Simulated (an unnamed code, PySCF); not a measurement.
Reaction (SMILES): CO[SiH2]OC [dimethoxysilane] -> CO[SiH2][O] + [CH3] (CH3) (the C-O bond at the site shown breaks; other sites are not compared here)
Geometries: B3LYP-D3(BJ)/def2-TZVP minima from the unnamed code, one conformer each, not searched for the lowest. Frequencies are from the unnamed code or PySCF.
Geometry of the first species:
```
Si
O 1 1.6403
C 2 1.4200 1 124.13
H 3 1.0897 2 108.15 1 -167.88
H 3 1.0933 4 108.86 2 120.72
H 3 1.0947 4 108.70 5 118.18
O 1 1.6403 2 113.34 3 -65.59
C 7 1.4200 1 124.13 2 -65.59
H 8 1.0897 7 108.15 1 -167.88
H 8 1.0933 9 108.86 7 120.72
H 8 1.0947 9 108.70 10 118.18
H 1 1.4775 2 104.41 3 173.99
H 1 1.4775 12 113.73 2 120.65
```
Charge 0, spin multiplicity 1.

Property: bond dissociation energy (0 K, with B3LYP-D3(BJ) harmonic zero-point energies), in kcal/mol. Valence correlation only, unless marked. UHF or UKS for open shells. Spin-orbit coupling is left out. Non-relativistic. Basis-set limits of correlation are two-point, X^-3; Hartree-Fock from the larger set. The bracket is a focal-point correction in the basis named.

| level | program | bond dissociation energy (kcal/mol) |
|---|---|---|
| revPBE-D3(BJ)/def2-TZVPD | unnamed code + dftd3 | 84.1 |

Question: Predict the RI-MP2/CBS(cc-pV(T+d)Z,cc-pV(Q+d)Z)+[CCSD(T)-MP2]/cc-pV(T+d)Z result (unnamed code).

Answer: 93.6 kcal/mol
